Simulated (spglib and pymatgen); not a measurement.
Space group P6₃/mmc (No. 194); a = 7.4665 Å, b = 7.4665 Å, c = 18.5753 Å, α = 90.00°, β = 90.00°, γ = 120.00°

| atom | site | symmetry | x | y | z |
|---|---|---|---|---|---|
| Cs | 4f | 3m. | 0.3333 | 0.6667 | 0.0879 |
| Cs | 2b | -6m2 | 0.0000 | 0.0000 | 0.2500 |
| Cd | 4f | 3m. | 0.6667 | 0.3333 | 0.1603 |
| Cd | 2a | -3m. | 0.0000 | 0.0000 | 0.0000 |
| Cl | 12k | .m. | 0.3312 | 0.1656 | 0.0819 |
| Cl | 6h | mm2 | 0.5066 | 0.0131 | 0.2500 |

Problem. Compute the powder pattern for Cu Kα1 radiation (λ = 1.54056 Å).

Solution. Simulated powder pattern, Cu Kα1, λ = 1.54056 Å (kinematic, ideal powder, no thermal factors, no anomalous dispersion; the 30 strongest lines at most, above 1 %, up to 2θ = 90°):

```json
[
 {"2θ (°)": "14.49", "d (Å)": "6.107", "I/Imax (%)": "13", "hkl": "(1 0 -1 1)"},
 {"2θ (°)": "19.84", "d (Å)": "4.472", "I/Imax (%)": "16", "hkl": "(1 0 -1 3)"},
 {"2θ (°)": "23.57", "d (Å)": "3.772", "I/Imax (%)": "61", "hkl": "(1 0 -1 4)"},
 {"2θ (°)": "23.81", "d (Å)": "3.733", "I/Imax (%)": "100", "hkl": "(1 1 -2 0)"},
 {"2θ (°)": "27.67", "d (Å)": "3.221", "I/Imax (%)": "19", "hkl": "(1 0 -1 5)"},
 {"2θ (°)": "28.81", "d (Å)": "3.096", "I/Imax (%)": "7.6", "hkl": "(0006)"},
 {"2θ (°)": "29.22", "d (Å)": "3.053", "I/Imax (%)": "11", "hkl": "(2 0 -2 2)"},
 {"2θ (°)": "31.18", "d (Å)": "2.866", "I/Imax (%)": "39", "hkl": "(2 0 -2 3)"},
 {"2θ (°)": "33.75", "d (Å)": "2.653", "I/Imax (%)": "64", "hkl": "(2 0 -2 4)"},
 {"2θ (°)": "36.57", "d (Å)": "2.455", "I/Imax (%)": "11", "hkl": "(1 0 -1 7)"},
 {"2θ (°)": "36.82", "d (Å)": "2.439", "I/Imax (%)": "23", "hkl": "(2 0 -2 5)"},
 {"2θ (°)": "41.28", "d (Å)": "2.185", "I/Imax (%)": "7.5", "hkl": "(1 0 -1 8)"},
 {"2θ (°)": "41.73", "d (Å)": "2.163", "I/Imax (%)": "28", "hkl": "(2 1 -3 4)"},
 {"2θ (°)": "41.88", "d (Å)": "2.155", "I/Imax (%)": "23", "hkl": "(3 0 -3 0)"},
 {"2θ (°)": "44.11", "d (Å)": "2.051", "I/Imax (%)": "13", "hkl": "(2 0 -2 7)"},
 {"2θ (°)": "44.33", "d (Å)": "2.042", "I/Imax (%)": "12", "hkl": "(2 1 -3 5)"},
 {"2θ (°)": "48.21", "d (Å)": "1.886", "I/Imax (%)": "16", "hkl": "(2 0 -2 8)"},
 {"2θ (°)": "48.74", "d (Å)": "1.867", "I/Imax (%)": "39", "hkl": "(2 2 -4 0)"},
 {"2θ (°)": "50.74", "d (Å)": "1.798", "I/Imax (%)": "9.5", "hkl": "(2 1 -3 7)"},
 {"2θ (°)": "52.56", "d (Å)": "1.740", "I/Imax (%)": "12", "hkl": "(2 0 -2 9)"},
 {"2θ (°)": "54.46", "d (Å)": "1.683", "I/Imax (%)": "6.8", "hkl": "(2 1 -3 8)"},
 {"2θ (°)": "54.83", "d (Å)": "1.673", "I/Imax (%)": "12", "hkl": "(3 1 -4 4)+(3 0 -3 7)"},
 {"2θ (°)": "59.68", "d (Å)": "1.548", "I/Imax (%)": "6.3", "hkl": "(0 0 0 12)"},
 {"2θ (°)": "60.60", "d (Å)": "1.527", "I/Imax (%)": "11", "hkl": "(4 0 -4 4)"},
 {"2θ (°)": "65.19", "d (Å)": "1.430", "I/Imax (%)": "11", "hkl": "(1 1 -2 12)"},
 {"2θ (°)": "66.06", "d (Å)": "1.413", "I/Imax (%)": "6.8", "hkl": "(3 2 -5 4)"},
 {"2θ (°)": "66.17", "d (Å)": "1.411", "I/Imax (%)": "12", "hkl": "(4 1 -5 0)"},
 {"2θ (°)": "75.56", "d (Å)": "1.257", "I/Imax (%)": "6.9", "hkl": "(3 0 -3 12)"},
 {"2θ (°)": "80.55", "d (Å)": "1.192", "I/Imax (%)": "16", "hkl": "(2 2 -4 12)"},
 {"2θ (°)": "81.36", "d (Å)": "1.182", "I/Imax (%)": "9.1", "hkl": "(4 2 -6 4)"}
]
```

Coordinates from mp-619015 of the Materials Project (computed, not measured). Analysis: spglib and pymatgen, 0.01 Å.
